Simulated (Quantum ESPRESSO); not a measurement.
Quadrupole interaction in BaSrMgH6 (changed cell)

```
BaMgSrH6
1.0
    5.62127     0.00000     0.00000
   -2.81063     4.86816     0.00000
    0.00000     0.00000     4.39168
Sr Ba Mg H
1 1 1 6
Direct
  0.66667   0.33333   0.25407
  0.33333   0.66667   0.73143
  0.00000   0.00000   0.00309
  0.82393   0.64785   0.77173
  0.17276   0.34552   0.23207
  0.35215   0.17607   0.77173
  0.65448   0.82724   0.23207
  0.82393   0.17607   0.77173
  0.17276   0.82724   0.23207
```
The cell was made here from a computed Materials Project entry: one of 2 Ba replaced by Sr, cell and atoms relaxed (PBE without dispersion, pw.x of a modified build of Quantum ESPRESSO, symmetry kept). The parent is Ba2MgH6 in P-3m1; whether this form has been observed was not checked. The swapped cell is a model, not a known phase. Stability against distortions was not tested.

Principal values are ordered |Vxx| ≤ |Vyy| ≤ |Vzz|, η = (Vxx − Vyy)/Vzz, and C_Q = eQVzz/h is given by its size. Cores are frozen. Against all-electron runs on small test molecules, this scheme's |Vzz| missed by −3 to +1 % on H. Sr, Ba, Mg had no test against all-electron runs. Spin–orbit coupling is left out, a limit on Ba. Static lattice: thermal averaging is not included.

Quadrupole moments taken as inputs (sizes, barn, from the tables of PySCF and pymatgen): ⁸⁷Sr 0.305, ¹³⁷Ba 0.245, ²⁵Mg 0.199, ²H 0.00286.

Q: What do the calculations give at each independent site (field gradients by a PBE PAW density (pw.x of Quantum ESPRESSO, JTH datasets) with the all-electron reconstruction of Petrilli and co-workers, 30 Ha, k-mesh 5×5×5 through Γ)?

A: 
| site | site symmetry | Vzz (a.u.) | η_Q | ∣C_Q∣ (MHz) |
|---|---|---|---|---|
| Sr (atom 1) | 3m | -0.239 | 0.00 | 17.1 (⁸⁷Sr) |
| Ba (atom 2) | 3m | -0.588 | 0.00 | 33.9 (¹³⁷Ba) |
| Mg (atom 3) | 3m | 0.096 | 0.00 | 4.51 (²⁵Mg) |
| H1 (atoms 4, 6, 8) | m | 0.023 | 0.28 | 0.015 (²H) |
| H2 (atoms 5, 7, 9) | m | 0.031 | 0.02 | 0.021 (²H) |
